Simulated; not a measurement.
# The 2H-VOSe monolayer between two gates, part 2 of 3

Aim: charge, voltage and capacitance of the 2H-VOSe monolayer in a field-effect set-up.

Plane-wave DFT, PBE-D3(BJ), built-in PAW.

So far. Step 2 (Relaxation): The lattice constant a goes from 3.073 to 3.009 Å.

**3. Gated layer, added electrons 0**

The slab is cut off from its images along the normal. A charged sheet stands for each gate, the layer takes the opposite charge, and a barrier ahead of the sheet keeps electrons from leaking to it. The uncharged case sets the zero; a dense mesh is needed because few carriers fill a small part of the zone.

The cell differs from the one that the last finished run ended in (c 36.838 → 35.594 Å).

input.yaml

```yaml
crystal:
  lattice:
    - [3.008834081, 0.0, 0.0]
    - [-1.5044170405, 2.6057267499, 0.0]
    - [0.0, 0.0, 35.5944917406]
  atoms:
    - { symbol: Se, position: [0.3333333333, 0.6666666667, 0.4621501585], spin: -0.03 }
    - { symbol: V, position: [0.0, 0.0, 0.5124100645], spin: 0.42 }
    - { symbol: O, position: [0.3333333333, 0.6666666667, 0.5378498415], spin: 0.05 }
  periodic: [true, true, false]
  symmetry: { detect: true }
magnetization:
  spin_polarized: true
kpoints:
  mp_grid: { grid: [42, 42, 1] }
  band_path:
    path: [[0, 0, 0], [0.5, 0, 0], [0.33333333, 0.33333333, 0], [0, 0, 0]]
    npoints: 16
hamiltonian:
  xc: pbe
  dispersion: d3bj
scf:
  occupations: { method: fermi_dirac, width: 0.05 }
  convergence: { dr2_threshold: 1.0e-10 }
output:
  forces: true
  eigenvalues: true
  dos: { projected: true, e_range: [-3, 3], de: 0.01 }
  write_potential: true
  write_density: true
  volumetric_format: npy
  elf: true
external_charges:
  - { charge: 0, barrier: 10, axis: 3, height: 23.644, sigma: 0.25 }
  - { charge: 0, barrier: 10, axis: 3, height: 11.95, sigma: 0.25 }
```

Started as:

```console
$ dft run input.yaml --threads 4 --pin off --max-ram 6144MiB --backend cpu --events-out ev --progress --plain --runs-dir out
```

Numbers of over 12 decimals in the logs are rounded to 6 here.

Output:

```text
[...]
Crystal: 3 atoms, lattice volume = 279.068 Å³
Basis set: ecut = 420 eV, 5279 PW (Γ), exchange–correlation on 48×48×480 points (8 copies of the dense FFT grid, shifted against one another)
Bands: 22, of which v1, the nominal top of the filled ones, is band 18 counted from 1 (17 counted from 0)
Symmetry: 6 space group operations
[...]
k-points: 169 of 1764 (time reversal used)
[...]
Starting moments: Σ|m| = 0.5 μB on 3 of 3 sites
[...]
SCF iter   1: F=—  HF=-8948.022793 eV  |F-HF|=—  |Δ(HF+E_count)|=         —  Δρ=1.71e-2 (↑1.71e-2 ↓1.53e-2)  dr2=3.91e0  dr2_m=1.50e-2  M=0.345 μB ∫|m|=0.353 μB  β_m=0.30  ethr=3.10e-3  ⟨swp⟩=16.2  Hψ=67099  notcnv=0
[...]
SCF iter  13: F=-8951.159834 eV  HF=-8951.159834 eV  |F-HF|=5.82e-11  |Δ(HF+E_count)|=  9.68e-10  Δρ=2.44e-8 (↑1.59e-8 ↓2.44e-8)  dr2=5.67e-12  dr2_m=4.35e-13  M=0.639 μB ∫|m|=0.738 μB  ethr=1.00e-12  ⟨swp⟩=11.3  Hψ=57962  notcnv=0
SCF 1 converged in 13 iterations: F = -8951.159834 eV  dr2 = 5.67e-12
[...]
NSCF: frozen V_eff on 49 k-points
SCF converged after 13 iterations
Magnetization: 0.6388 μB (17.8194 up, 17.1806 down)
Absolute magnetization: 0.7353 μB (∫|ρ↑−ρ↓|, with the PAW one-centre terms)
[...]
Per-site moments (μB) at R_I (Å): [(-0.034059, 1.028617), (0.424569, 0.808085), (0.052735, 0.808085)]
Free energy (F): -8951.159834 eV
[...]
Internal energy: -8951.143706 eV  (E = F + TS)
E sigma→0 (E₀):  -8951.151770 eV
Entropy (-TS):   -0.016129 eV (-5.376 meV/atom)
Fermi energy:    -5.261394 eV
[...]
--- Forces (eV/Å), atoms and charges each counted from 1 ---
  atom   1  Se    -0.00000000    -0.00000000     0.00131729
  atom   2  V      0.00000000    -0.00000000    -0.00030349
  atom   3  O      0.00000000    -0.00000000    -0.00073366
  external charge   1     0.00000000     0.00000000     0.00002170
  external charge   2     0.00000000     0.00000000    -0.00030181
  max |Σ_I F_I| component, the external charges' with the atoms': 3.26e-8 eV/Å
--- Band table (eV; the first three rows and the last of 338) ---
  k-point 0 ↑: bands = [... 14 lower, -8.7312, -6.0249, -6.0249, -4.4200, -2.9616, -2.9616, -2.0802, -2.0802]
  k-point 1 ↑: bands = [... 14 lower, -8.7212, -6.0413, -6.0315, -4.4278, -2.9705, -2.9585, -2.1420, -2.0917]
  k-point 2 ↑: bands = [... 14 lower, -8.6922, -6.0915, -6.0510, -4.4525, -2.9978, -2.9503, -2.3071, -2.1247]
  k-point 168 ↓: bands = [... 14 lower, -9.8490, -9.5134, -7.1302, -5.4255, -4.1707, -3.2474, -2.5648, -2.4166]
```

The job ended after 1.8 min (4 threads of Arm Neoverse V1, shared host; peak memory 1.8 GiB).

Reading the cycles: dr2 is the Hartree energy of the density residual (eV), the measure of convergence; HF is the Harris–Foulkes estimate of the energy, which meets the free energy F at convergence.

Numbers from this step:

* energy at zero smearing: -8951.1518 eV
* total moment: 0.6388 μB
* site moments: -0.03406, 0.4246, 0.05273 μB
* potential beyond the upper barrier and gate, less the barrier, from the Fermi level: 5.836 eV

Running mean over a fixed 2.5 Å (it still follows the layers) of the planar mean; beyond a gate it holds the 10 eV model barrier. The electron's electrostatic potential energy less the Fermi level by z:

| z (Å) | electron's electrostatic potential energy less the Fermi level (eV) |
| --- | --- |
| 4 | 14.7 |
| 5 | 14.7 |
| 6 | 14.7 |
| 7 | 14.7 |
| 8 | 14.7 |
| 9 | 14.7 |
| 10 | 14.7 |
| 11 | 13.4 |
| 12 | 9.49 |
| 13 | 5.63 |
| 14 | 4.44 |
| 15 | 1.52 |
| 16 | -2.89 |
| 17 | -7.09 |
| 18 | -9.00 |
| 19 | -6.14 |
| 20 | 0.601 |
| 21 | 5.48 |
| 22 | 5.86 |
| 23 | 8.28 |
| 24 | 12.2 |
| 25 | 15.6 |
| 26 | 15.8 |
| 27 | 15.8 |
| 28 | 15.8 |
| 29 | 15.8 |
| 30 | 15.8 |
| 31 | 15.8 |
| 32 | 15.8 |

The density of states has structure finer than the step of the table below, so its rows give means over 0.1 eV, whole bins alone (the curve runs from -3 to 1.99 eV). Peaks (eV: height): total -1.98: 4.47, -0.43: 5.40, 0.10: 4.97, 0.98: 4.42, 1.29: 5.61, 1.41: 9.02, 1.81: 4.70; up -2.67: 1.98, -2.28: 3.00, -2.08: 2.48, -1.21: 1.94, -0.43: 5.05, 0.98: 4.23, 1.29: 4.03; down -2.85: 1.13, -2.16: 2.20, -1.99: 2.62, 0.10: 4.73, 1.41: 7.43, 1.81: 4.28.

Density of states against energy, zero at the Fermi level; means over each step; values in states/eV a cell:

| energy (eV) | total | up | down |
| --- | --- | --- | --- |
| -2.9 | 1.36 | 0.566 | 0.799 |
| -2.8 | 0.853 | 0.206 | 0.647 |
| -2.7 | 1.05 | 0.832 | 0.219 |
| -2.6 | 2.07 | 1.19 | 0.884 |
| -2.5 | 2.36 | 1.24 | 1.12 |
| -2.4 | 2.47 | 1.30 | 1.16 |
| -2.3 | 2.85 | 1.76 | 1.10 |
| -2.2 | 2.36 | 0.877 | 1.49 |
| -2.1 | 2.67 | 1.76 | 0.906 |
| -2.0 | 3.42 | 1.52 | 1.89 |
| -1.9 | 1.91 | 0.449 | 1.46 |
| -1.8 | 0.860 | 0.445 | 0.415 |
| -1.7 | 0.868 | 0.469 | 0.399 |
| -1.6 | 0.928 | 0.513 | 0.415 |
| -1.5 | 1.02 | 0.579 | 0.441 |
| -1.4 | 1.17 | 0.680 | 0.487 |
| -1.3 | 1.45 | 0.910 | 0.539 |
| -1.2 | 1.97 | 1.31 | 0.662 |
| -1.1 | 1.63 | 0.638 | 0.992 |
| -1.0 | 1.23 | 0.547 | 0.683 |
| -0.9 | 1.03 | 0.488 | 0.546 |
| -0.8 | 0.855 | 0.369 | 0.486 |
| -0.7 | 0.926 | 0.481 | 0.445 |
| -0.6 | 1.17 | 0.757 | 0.410 |
| -0.5 | 2.04 | 1.66 | 0.385 |
| -0.4 | 3.54 | 3.33 | 0.209 |
| -0.3 | 1.06 | 1.06 | 0 |
| -0.2 | 0.524 | 0.454 | 0.0701 |
| -0.1 | 1.03 | 0.347 | 0.687 |
| 0.0 | 1.63 | 0.284 | 1.35 |
| 0.1 | 3.77 | 0.244 | 3.52 |
| 0.2 | 1.67 | 0.219 | 1.45 |
| 0.3 | 0.685 | 0.202 | 0.484 |
| 0.4 | 0.557 | 0.191 | 0.366 |
| 0.5 | 0.955 | 0.658 | 0.297 |
| 0.6 | 1.24 | 0.986 | 0.253 |
| 0.7 | 1.44 | 1.22 | 0.223 |
| 0.8 | 1.75 | 1.55 | 0.202 |
| 0.9 | 1.66 | 1.47 | 0.188 |
| 1.0 | 2.51 | 2.33 | 0.181 |
| 1.1 | 1.43 | 0.820 | 0.610 |
| 1.2 | 2.86 | 1.65 | 1.21 |
| 1.3 | 4.62 | 2.80 | 1.82 |
| 1.4 | 5.56 | 1.68 | 3.88 |
| 1.5 | 1.99 | 1.20 | 0.790 |
| 1.6 | 1.30 | 0.883 | 0.421 |
| 1.7 | 1.87 | 0.607 | 1.26 |
| 1.8 | 3.42 | 0.434 | 2.99 |
| 1.9 | 2.76 | 0.405 | 2.36 |

Projected DOS per atom over height of the atomic layer and energy from the Fermi level. Layers: Se V O from below.

Ten even steps from '_' (0.01 states/eV) to '@' (3.15 states/eV), each cell a mean:
```
..**__
..--__
::@@__
..##__
__==__
__==__
__::__
__..__
__**..
__..__
__++..
__::__
__::__
..::__
::::__
....__
..____
==::..
==::..
==....
::____
::____
```
Columns: height of the atomic layer (Å) from 16.4 to 19.1 (not evenly spaced); rows upwards: energy from the Fermi level (eV) from -2.98 to 1.97.

Projected DOS per atom, spin up over height of the atomic layer and energy from the Fermi level. Layers: Se V O from below.

Ten even steps from '_' (0.01 states/eV) to '@' (1.73 states/eV), each cell a mean:
```
__..__
..::__
..**__
..##__
..##__
__**__
__--__
______
______
__..__
__@@::
__--__
__..__
..::__
::::__
....__
..____
--::..
--::..
==....
--..__
..____
```
Columns: height of the atomic layer (Å) from 16.4 to 19.1 (not evenly spaced); rows upwards: energy from the Fermi level (eV) from -2.98 to 1.97.

Projected DOS per atom, spin down over height of the atomic layer and energy from the Fermi level. Layers: Se V O from below.

Ten even steps from '0' (0.00 states/eV) to '9' (2.01 states/eV), each cell a mean:
```
290
030
190
050
000
000
010
020
091
010
000
010
010
210
110
100
100
411
311
311
100
200
```
Columns: height of the atomic layer (Å) from 16.4 to 19.1 (not evenly spaced); rows upwards: energy from the Fermi level (eV) from -2.98 to 1.97.

Deep bands are left out, so band numbers here count from the lowest band kept and differ from the log's. Electronic bands along the path, in eV, zero at the Fermi level; # counts the bands kept:

| point | up #5 | up #6 | up #7 | up #8 | down #5 | down #6 | down #7 | down #8 |
| --- | --- | --- | --- | --- | --- | --- | --- | --- |
| Γ | -0.76 | -0.76 | 0.84 | 2.30 | -0.39 | -0.39 | 1.37 | 2.60 |
| halfway | -2.69 | -1.15 | -0.18 | 1.12 | -2.60 | -0.88 | 0.33 | 1.48 |
| M | -2.28 | -1.18 | -0.37 | 0.78 | -2.15 | -1.08 | 0.13 | 1.34 |
| halfway | -2.98 | -2.08 | -0.42 | 0.61 | -2.90 | -1.98 | 0.12 | 1.20 |
| K | -4.33 | -1.97 | -0.74 | 0.47 | -4.25 | -1.87 | -0.16 | 1.09 |
| halfway | -2.62 | -1.83 | -0.27 | 1.00 | -2.52 | -1.66 | 0.25 | 1.40 |
| Γ | -0.76 | -0.76 | 0.84 | 2.30 | -0.39 | -0.39 | 1.37 | 2.60 |

Spin density in the ca plane at fractional y = 0.667, with atoms of Se and O within 0.2 Å of it.

Ten even steps from '0' (-0.009 e/Å³) to '9' (0.071 e/Å³), each cell a mean:
```
11111111111111111110001379421111111111111111
11111111111111111110001389521111111111111111
11111111111111111000001255211111111111111111
11111111111111111000000121132111111111111111
11111111111111110001100011688311111111111111
11111111111111110001200011799311111111111111
11111111111111110000000121233211111111111111
11111111111111111000001244211111111111111111
```
Columns run along c (16.0 Å, from fractional 0.26 to 0.71 of the cell), rows up along a (3.0 Å). Atoms in or near the plane, at fractional coordinates: Se at (0.46, 0.33), O at (0.54, 0.33).

Valence density in the ca plane at fractional y = 0.667, with atoms of Se and O within 0.2 Å of it. It is the smooth field of the valence electrons, not physical close to the nuclei.

Ten steps, logarithmic in the rise over the least value, from '0' (0 e/Å³) to '9' (29 e/Å³), each cell a mean:
```
00000000000000011111221100000000000000000000
00000000000000011111221100000000000000000000
00000000000000122211111110000000000000000000
00000000000001245421113432000000000000000000
00000000000002489731125663100000000000000000
00000000000002489731125664100000000000000000
00000000000001356421123442000000000000000000
00000000000000122211112211000000000000000000
```
Columns run along c (16.0 Å, from fractional 0.30 to 0.75 of the cell), rows up along a (3.0 Å). Atoms in or near the plane, at fractional coordinates: Se at (0.46, 0.33), O at (0.54, 0.33).

Electrostatic potential energy in the ca plane at fractional y = 0.667, with atoms of Se and O within 0.2 Å of it. With pseudopotentials it is smooth inside the atoms' cores, unlike the true potential.

Ten even steps from '0' (-27 eV) to '9' (11 eV), each cell a mean:
```
99987777776666655554213566777777777799999999
99987777776666655554113566777777777799999999
99987777776666532344334566777777777799999999
99987777776665200024553125777777777799999999
99987777776664023204550002677777777799999999
99987777776664033204550002677777777799999999
99987777776665101024552015777777777799999999
99987777776666421344434566777777777799999999
```
Columns run along c (16.0 Å, from fractional 0.30 to 0.75 of the cell; values clipped at the 3rd and 97th percentile), rows up along a (3.0 Å). Atoms in or near the plane, at fractional coordinates: Se at (0.46, 0.33), O at (0.54, 0.33).

There is no gap.

**4. Gated layer, added electrons 1×10¹³ per cm²**

input.yaml, the sections that differ from step 3:

```yaml
total_charge: -0.00784
kpoints:
  mp_grid: { grid: [42, 42, 1] }
output:
  forces: true
  eigenvalues: true
  write_potential: true
  write_density: true
  volumetric_format: npy
external_charges:
  - { charge: 0, barrier: 10, axis: 3, height: 23.644, sigma: 0.25 }
  - { charge: 0.00392, axis: 3, height: 25.144, sigma: 0.5 }
  - { charge: 0, barrier: 10, axis: 3, height: 11.95, sigma: 0.25 }
  - { charge: 0.00392, axis: 3, height: 10.45, sigma: 0.5 }
# crystal, magnetization, hamiltonian, scf: as in step 3
```

Output:

```text
[...]
Crystal: 3 atoms, lattice volume = 279.068 Å³
Basis set: ecut = 420 eV, 5279 PW (Γ), exchange–correlation on 48×48×480 points (8 copies of the dense FFT grid, shifted against one another)
Bands: 22, of which v1, the nominal top of the filled ones, is band 18 counted from 1 (17 counted from 0)
Symmetry: 6 space group operations
[...]
k-points: 169 of 1764 (time reversal used)
[...]
Starting moments: Σ|m| = 0.5 μB on 3 of 3 sites
[...]
SCF iter   1: F=—  HF=-8948.045642 eV  |F-HF|=—  |Δ(HF+E_count)|=         —  Δρ=1.71e-2 (↑1.71e-2 ↓1.53e-2)  dr2=3.92e0  dr2_m=1.59e-2  M=0.338 μB ∫|m|=0.346 μB  β_m=0.30  ethr=3.10e-3  ⟨swp⟩=16.2  Hψ=66794  notcnv=0
[...]
SCF iter  13: F=-8951.199373 eV  HF=-8951.199373 eV  |F-HF|=1.31e-10  |Δ(HF+E_count)|=   1.07e-9  Δρ=2.55e-8 (↑1.68e-8 ↓2.55e-8)  dr2=5.83e-12  dr2_m=4.26e-13  M=0.630 μB ∫|m|=0.728 μB  ethr=1.00e-12  ⟨swp⟩=11.3  Hψ=58514  notcnv=0
SCF 1 converged in 13 iterations: F = -8951.199373 eV  dr2 = 5.83e-12
[...]
SCF converged after 13 iterations
Magnetization: 0.6303 μB (17.8191 up, 17.1888 down)
Absolute magnetization: 0.7253 μB (∫|ρ↑−ρ↓|, with the PAW one-centre terms)
[...]
Per-site moments (μB) at R_I (Å): [(-0.033489, 1.028617), (0.418712, 0.808085), (0.052033, 0.808085)]
Free energy (F): -8951.199373 eV
[...]
Internal energy: -8951.182817 eV  (E = F + TS)
E sigma→0 (E₀):  -8951.191095 eV
Entropy (-TS):   -0.016557 eV (-5.519 meV/atom)
Fermi energy:    -4.799815 eV
[...]
--- Forces (eV/Å), atoms and charges each counted from 1 ---
  atom   1  Se    -0.00000000    -0.00000000     0.00790769
  atom   2  V      0.00000000    -0.00000000    -0.02949627
  atom   3  O      0.00000000    -0.00000000     0.02189566
  external charge   1     0.00000000     0.00000000     0.00002403
  external charge   2     0.00000000     0.00000000    -0.00017725
  external charge   3     0.00000000     0.00000000    -0.00033112
  external charge   4     0.00000000     0.00000000     0.00017726
  max |Σ_I F_I| component, the external charges' with the atoms': 6.02e-9 eV/Å
--- Band table (eV; the first three rows and the last of 338) ---
  k-point 0 ↑: bands = [... 14 lower, -8.2831, -5.5599, -5.5599, -3.9600, -2.4978, -2.4978, -1.6205, -1.6205]
  k-point 1 ↑: bands = [... 14 lower, -8.2731, -5.5764, -5.5665, -3.9678, -2.5069, -2.4947, -1.6826, -1.6320]
  k-point 2 ↑: bands = [... 14 lower, -8.2439, -5.6268, -5.5860, -3.9923, -2.5346, -2.4864, -1.8482, -1.6649]
  k-point 168 ↓: bands = [... 14 lower, -9.3965, -9.0582, -6.6777, -4.9674, -3.7143, -2.7900, -2.1066, -1.9590]
```

The job ended after 97 s (4 threads; peak memory 1.8 GiB; 6.4 min of CPU time).

This step gave:

```
energy at zero smearing                                                             : -8951.1911 eV
total moment                                                                        : 0.6303 μB
site moments                                                                        : -0.03349, 0.4187, 0.05203 μB
potential beyond the upper barrier and gate, less the barrier, from the Fermi level : 5.347 eV
```

Against the uncharged case this takes +0.46 V.

**5. Gated layer, added electrons 2×10¹³ per cm²**

input.yaml: that of step 4 with these lines changed.

```diff
@@ -13,3 +13,3 @@
   spin_polarized: true
-total_charge: -0.00784
+total_charge: -0.01568
 kpoints:
@@ -30,4 +30,4 @@
   - { charge: 0, barrier: 10, axis: 3, height: 23.644, sigma: 0.25 }
-  - { charge: 0.00392, axis: 3, height: 25.144, sigma: 0.5 }
+  - { charge: 0.00784, axis: 3, height: 25.144, sigma: 0.5 }
   - { charge: 0, barrier: 10, axis: 3, height: 11.95, sigma: 0.25 }
-  - { charge: 0.00392, axis: 3, height: 10.45, sigma: 0.5 }
+  - { charge: 0.00784, axis: 3, height: 10.45, sigma: 0.5 }
```

Output:

```text
[...]
Crystal: 3 atoms, lattice volume = 279.068 Å³
Basis set: ecut = 420 eV, 5279 PW (Γ), exchange–correlation on 48×48×480 points (8 copies of the dense FFT grid, shifted against one another)
Bands: 22, of which v1, the nominal top of the filled ones, is band 18 counted from 1 (17 counted from 0)
Symmetry: 6 space group operations
[...]
--- Band table (eV; the first three rows and the last of 338) ---
  k-point 0 ↑: bands = [... 14 lower, -7.8357, -5.0955, -5.0955, -3.5008, -2.0347, -2.0347, -1.1614, -1.1614]
  k-point 1 ↑: bands = [... 14 lower, -7.8256, -5.1121, -5.1022, -3.5085, -2.0440, -2.0315, -1.2241, -1.1729]
  k-point 2 ↑: bands = [... 14 lower, -7.7963, -5.1627, -5.1217, -3.5328, -2.0722, -2.0232, -1.3902, -1.2059]
  k-point 168 ↓: bands = [... 14 lower, -8.9447, -8.6036, -6.2258, -4.5100, -3.2588, -2.3332, -1.6491, -1.5020]
[key lines of the parts left out:]
SCF converged after 13 iterations
Magnetization: 0.6217 μB (17.8187 up, 17.1970 down)
Free energy (F): -8951.235497 eV
Fermi energy:    -4.339131 eV
```

It took 97 s on 4 threads; peak memory 1.8 GiB.

Against the uncharged case this takes +0.92 V.

**6. Gated layer, added electrons 4×10¹³ per cm²**

input.yaml: that of step 5 with these lines changed.

```diff
@@ -13,3 +13,3 @@
   spin_polarized: true
-total_charge: -0.01568
+total_charge: -0.03136
 kpoints:
@@ -30,4 +30,4 @@
   - { charge: 0, barrier: 10, axis: 3, height: 23.644, sigma: 0.25 }
-  - { charge: 0.00784, axis: 3, height: 25.144, sigma: 0.5 }
+  - { charge: 0.01568, axis: 3, height: 25.144, sigma: 0.5 }
   - { charge: 0, barrier: 10, axis: 3, height: 11.95, sigma: 0.25 }
-  - { charge: 0.00784, axis: 3, height: 10.45, sigma: 0.5 }
+  - { charge: 0.01568, axis: 3, height: 10.45, sigma: 0.5 }
```

Output:

```text
[...]
Crystal: 3 atoms, lattice volume = 279.068 Å³
Basis set: ecut = 420 eV, 5279 PW (Γ), exchange–correlation on 48×48×480 points (8 copies of the dense FFT grid, shifted against one another)
Bands: 22, of which v1, the nominal top of the filled ones, is band 18 counted from 1 (17 counted from 0)
Symmetry: 6 space group operations
[...]
--- Band table (eV; the first three rows and the last of 338) ---
  k-point 0 ↑: bands = [... 14 lower, -6.9431, -4.1690, -4.1690, -2.5846, -1.1107, -1.1107, -0.2454, -0.2454]
  k-point 1 ↑: bands = [... 14 lower, -6.9330, -4.1857, -4.1757, -2.5921, -1.1203, -1.1074, -0.3098, -0.2570]
  k-point 2 ↑: bands = [... 14 lower, -6.9033, -4.2367, -4.1952, -2.6159, -1.1495, -1.0990, -0.4773, -0.2899]
  k-point 168 ↓: bands = [... 14 lower, -8.0434, -7.6968, -5.3242, -3.5974, -2.3501, -1.4220, -0.7366, -0.5903]
[key lines of the parts left out:]
SCF converged after 13 iterations
Magnetization: 0.6039 μB (17.8176 up, 17.2138 down)
Free energy (F): -8951.297528 eV
Fermi energy:    -3.420493 eV
```

It took 97 s on 4 threads; peak memory 1.8 GiB.

Against the uncharged case this takes +1.84 V.

**7. Gated layer, added electrons 7×10¹³ per cm²**

input.yaml: that of step 6 with these lines changed.

```diff
@@ -13,3 +13,3 @@
   spin_polarized: true
-total_charge: -0.03136
+total_charge: -0.054882
 kpoints:
@@ -30,4 +30,4 @@
   - { charge: 0, barrier: 10, axis: 3, height: 23.644, sigma: 0.25 }
-  - { charge: 0.01568, axis: 3, height: 25.144, sigma: 0.5 }
+  - { charge: 0.027441, axis: 3, height: 25.144, sigma: 0.5 }
   - { charge: 0, barrier: 10, axis: 3, height: 11.95, sigma: 0.25 }
-  - { charge: 0.01568, axis: 3, height: 10.45, sigma: 0.5 }
+  - { charge: 0.027441, axis: 3, height: 10.45, sigma: 0.5 }
```

Output:

```text
[...]
Crystal: 3 atoms, lattice volume = 279.068 Å³
Basis set: ecut = 420 eV, 5279 PW (Γ), exchange–correlation on 48×48×480 points (8 copies of the dense FFT grid, shifted against one another)
Bands: 22, of which v1, the nominal top of the filled ones, is band 18 counted from 1 (17 counted from 0)
Symmetry: 6 space group operations
[...]
--- Band table (eV; the first three rows and the last of 338) ---
  k-point 0 ↑: bands = [... 14 lower, -5.6103, -2.7846, -2.7846, -1.2165, 0.2698, 0.2698, 1.1229, 1.1229]
  k-point 1 ↑: bands = [... 14 lower, -5.5999, -2.8015, -2.7914, -1.2237, 0.2596, 0.2731, 1.0507, 1.1114]
  k-point 2 ↑: bands = [... 14 lower, -5.5699, -2.8532, -2.8110, -1.2466, 0.2285, 0.2817, 0.8804, 1.0784]
  k-point 168 ↓: bands = [... 14 lower, -6.6974, -6.3424, -3.9777, -2.2346, -0.9937, -0.0612, 0.6257, 0.7717]
[key lines of the parts left out:]
SCF converged after 14 iterations
Magnetization: 0.5761 μB (17.8155 up, 17.2394 down)
Free energy (F): -8951.365144 eV
Fermi energy:    -2.049470 eV
```

The job ended after 99 s (4 threads; peak memory 1.8 GiB).

Against the uncharged case this takes +3.21 V.

(Continued in part 3 of 3.)

[Logs are printed without paths, hosts, clocks, repeated set-up lines and the standing remarks that a program may print on its own settings, such as how far it seeks lower states.]

[Hosts, paths, dates, database ids (printed as entryN), source tags and the programs' standing remarks are cut or masked in the printed files.]

[Maps of the electrostatic potential energy from the program leave out the sawtooth potential of an applied field or a dipole correction, so their vacuum need not be flat; planar profiles and work functions include it.]

[The density of states shown here was stored with 400 of the rows of the run's finer table, so its peaks can read low, often by over a quarter, or be missed, and its means over a window can be off by a tenth or more.]
